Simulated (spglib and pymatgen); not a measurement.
```cif
data_AuPtTi6
_chemical_formula_sum 'Ti6 Pt1 Au1'
_space_group_name_H-M_alt 'Pm-3'
_space_group_IT_number 200
_space_group_name_Hall '-P 2 2 3'
_cell_length_a 5.05615
_cell_length_b 5.05615
_cell_length_c 5.05615
_cell_angle_alpha 90.000
_cell_angle_beta 90.000
_cell_angle_gamma 90.000
loop_
_atom_site_label
_atom_site_type_symbol
_atom_site_symmetry_multiplicity
_atom_site_Wyckoff_symbol
_atom_site_fract_x
_atom_site_fract_y
_atom_site_fract_z
_atom_site_occupancy
Ti1 Ti 6 f 0.00000 0.50000 0.24645 1
Pt1 Pt 1 a 0.00000 0.00000 0.00000 1
Au1 Au 1 b 0.50000 0.50000 0.50000 1
```

### Question
Which tensor components does the point group allow?

### Answer
| Quantity | Value |
|---|---|
| Point group | m-3 |
| Centre of inversion | yes |
| Chiral (Sohncke) group | no |
| Spontaneous polarisation | forbidden |
| Dielectric tensor | 1 independent; non-zero ε11, ε22, ε33 |
| Piezoelectric tensor | all zero |
| Elastic tensor | 3 independent; non-zero C11, C12, C13, C22, C23, C33, C44, C55, C66 |

(Cartesian frame: a along x, b in the xy plane; Voigt indices.)

The structure is the DFT-relaxed one (GGA, GGA+U or r2SCAN) of Materials Project entry mp-1217024. By spglib and pymatgen, symprec 0.01 Å.
